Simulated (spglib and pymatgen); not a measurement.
## Rh in P6₃/mmc

Space group P6₃/mmc (No. 194); a = 2.692 Å, b = 2.692 Å, c = 8.798 Å, α = 90.00°, β = 90.00°, γ = 120.00°

| atom | site | symmetry | x | y | z |
|---|---|---|---|---|---|
| Rh | 2a | -3m. | 0.0000 | 0.0000 | 0.0000 |
| Rh | 2c | -6m2 | 0.3333 | 0.6667 | 0.2500 |

Q: Decompose the zone-centre vibrations into irreducible representations and say which are IR or Raman active.

A: Point group 6/mmm, 4 atoms in the primitive cell, 12 modes. Γ = B1g + E2g + 2A2u + B2u + 2E1u + E2u. Acoustic: A2u + E1u. IR active: A2u + E1u. Raman active: E2g. Silent: B1g + B2u + E2u. (Labels as in phonopy's character tables, standard setting.)

The structure is the DFT-relaxed one (GGA, GGA+U or r2SCAN) of Materials Project entry mp-1186916. Worked out with spglib and pymatgen to 0.01 Å.
